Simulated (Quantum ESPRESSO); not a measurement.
## What a tighter setting buys: conv_thr, GeSb (F-43m, 2 atoms in the cell)

```yaml
crystal:
  lattice:
    - [0.00000, 3.21518, 3.21518]
    - [3.21518, 0.00000, 3.21518]
    - [3.21518, 3.21518, 0.00000]
  atoms:
    - { symbol: Ge, position: [0.75000, 0.75000, 0.75000] }
    - { symbol: Sb, position: [0.00000, 0.00000, 0.00000] }
```

Level of theory: PBEsol, PSlibrary PAW (PBE) pseudopotentials (plane waves; Quantum ESPRESSO).

Base settings: ecutwfc = 30 Ry; ecutrho = 180 Ry; occupations = smearing; smearing = marzari-vanderbilt; degauss = 0.019992 Ry; input_dft = pbesol; potentials = {Ge: Ge.pbe-n-kjpaw_psl.1.0.0.UPF, Sb: Sb.pbe-n-kjpaw_psl.1.0.0.UPF}; K_POINTS = automatic 12 12 12 0 0 0; conv_thr = 1e-10 Ry; mixing_beta = 0.4.

Misses are taken against the tightest run, 7.3e-14 Ry, which need not be fully converged itself.

The count of work is k-points × plane waves × bands × iterations; it is no time, and leaves out set-up, grids and terms that scale otherwise. 

The starting cell comes from a database of computed structures (which also holds hypothetical and non-ambient phases and stackings), without a prior relaxation at this level.

The runs (conv_thr): 0.0073 Ry | 0.00073 Ry | 7.3e-05 Ry | 7.3e-06 Ry | 7.3e-07 Ry | 7.3e-08 Ry | 7.3e-10 Ry | 1e-10 Ry | 7.3e-12 Ry | 7.3e-14 Ry.

Problem. Which is the coarsest setting among those run that, with all tighter ones, holds the pressure within 0.2 GPa of the reference, and what does it save?

Solution. 0.00073 Ry, off by 0.11 GPa; it needs 0.25 of the reference's count of work.

Problem. Which is the coarsest setting among those run that, with all tighter ones, holds the pressure within 0.05 GPa of the reference, and what does it save?

Solution. 7.3e-06 Ry, off by 0.005 GPa; it needs 0.42 of the reference's count of work.

Problem. What does the step from 0.0073 Ry to 7.3e-08 Ry buy?

Solution. It takes the miss in the pressure from 0.42 to 0.001 GPa, for 3.0 times the count of work.

```tsv
conv_thr	pressure less reference (GPa)	count of work / reference
0.0073 Ry	0.42	0.17
0.00073 Ry	-0.11	0.25
7.3e-05 Ry	-0.10	0.33
7.3e-06 Ry	-0.01	0.42
7.3e-07 Ry	-0.01	0.42
7.3e-08 Ry	0.00	0.50
7.3e-10 Ry	0.00	0.67
1e-10 Ry	0.00	0.75
7.3e-12 Ry	0.00	0.75
7.3e-14 Ry	0.00	1.0
```
